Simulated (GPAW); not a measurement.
Input and output of a self-consistent single point for KCl (I4mm, 2 atoms in the cell) (GPAW).

Method: PBE, real-space grid, GPAW PAW datasets PBE (gpaw-data 1.0.1) (GPAW 25.7.0).

```xyz
2
Lattice="0.0000 3.1356 3.1356 3.1356 0.0000 3.1356 3.1356 3.1356 0.0000" Properties=species:S:1:pos:R:3 pbc="T T T"
K      0.0000     0.0000     0.0500
Cl     3.1356     3.1356     3.1356
```

Reference input (self-consistent single point, DFT PBE, real-space grid, GPAW PAW datasets PBE (gpaw-data 1.0.1)): mode = fd; h = 0.2 Å; xc = PBE; kpts = 3 3 3; mesh shift (steps) = 0 0 0; occupations.name = fermi-dirac; occupations.width = 0.02 eV; nbands = -8; convergence.forces = 0.001 eV/Å; convergence.bands = -6; symmetry.symmorphic = false; symmetry.tolerance = 0.0005. This run's input differs from it in these lines:

```diff
@@ -14,3 +14,3 @@
             xc='PBE',
-            kpts=(3, 3, 3),
+            kpts={'size': (4, 4, 4), 'gamma': True},
             occupations=FermiDirac(0.02),
```

The program printed (abridged):

```
     iter     time        total  log10-change:
                         energy   eigst   dens  force
iter:   1 --:--:--    -7.066418   +1.80
iter:   2 --:--:--    -7.044440   +0.78  -1.30
iter:   3 --:--:--    -6.900930   +0.36  -1.33
iter:   4 --:--:--    -6.890573   -0.00  -1.53
iter:   5 --:--:--    -6.914308   -0.22  -1.60
iter:   6 --:--:--    -6.905304   -0.51  -2.05
iter:   7 --:--:--    -6.905435   -0.85  -2.46
iter:   8 --:--:--    -6.905221c  -1.12  -2.54
iter:   9 --:--:--    -6.904807c  -1.49  -2.57
iter:  10 --:--:--    -6.904816c  -1.77  -3.24
iter:  11 --:--:--    -6.904820c  -2.02  -3.47
   [... lines left out ...]
iter:  17 --:--:--    -6.904834c  -3.51  -3.93
iter:  18 --:--:--    -6.904834c  -3.72  -4.33c
iter:  19 --:--:--    -6.904834c  -3.97  -4.85c
iter:  20 --:--:--    -6.904834c  -4.22  -4.89c
iter:  21 --:--:--    -6.904834c  -4.45  -5.03c
iter:  22 --:--:--    -6.904834c  -4.71  -5.04c
   [... 9 lines left out ...]
iter:  32 --:--:--    -6.904834c  -6.81  -6.58c
iter:  33 --:--:--    -6.904834c  -7.00  -6.29c
iter:  34 --:--:--    -6.904834c  -7.15  -6.66c
iter:  35 --:--:--    -6.904834c  -7.37  -7.26c
iter:  36 --:--:--    -6.904834c  -7.57c -7.42c
iter:  37 --:--:--    -6.904834c  -7.73c -7.47c -6.27c
Converged after 37 iterations.

Dipole moment: (-1.874050, -1.874050, -3.050322) |e|*Ang

Energy contributions relative to reference atoms: (reference = -28937.202614)

Kinetic:         +4.403706
Potential:       -3.914369
External:        +0.000000
XC:              -7.110232
Entropy (-ST):   -0.000000
Local:           -0.283939
SIC:             +0.000000
--------------------------
Free energy:     -6.904834
Extrapolated:    -6.904834

Showing only first 2 kpts
 Kpt  Band  Eigenvalues  Occupancy
  0     6     -0.27280    2.00000
  0     7     -0.27157    2.00000
  0     8      4.95691    0.00000
  0     9      8.08421    0.00000

  1     6     -0.75166    2.00000
  1     7     -0.75113    2.00000
  1     8      7.76665    0.00000
  1     9      7.76718    0.00000

Fermi level: 1.68294

Gap: 5.228 eV
Transition (v -> c):
  (s=0, k=0, n=7, [0.00, 0.00, 0.00]) -> (s=0, k=0, n=8, [0.00, 0.00, 0.00])
No difference between direct/indirect transitions
Energy (eV): -6.904834

Forces in eV/Ang:
  0 K     0.00000    0.00000   -0.07622
  1 Cl    0.00000    0.00000    0.06991
```

The run converged in 37 iterations. Against the reference run the free energy falls by 1.5 meV/atom, the largest force stays at 0.076 eV/Å and the gap on the mesh moves little (5.227 to 5.228 eV).

The starting cell has typed, rounded lattice constants, without a prior relaxation at this level. Its lattice was rescaled by up to half a per cent. One atom was moved a little off its site on purpose.

Cost on one core of a shared machine: roughly 50 s.
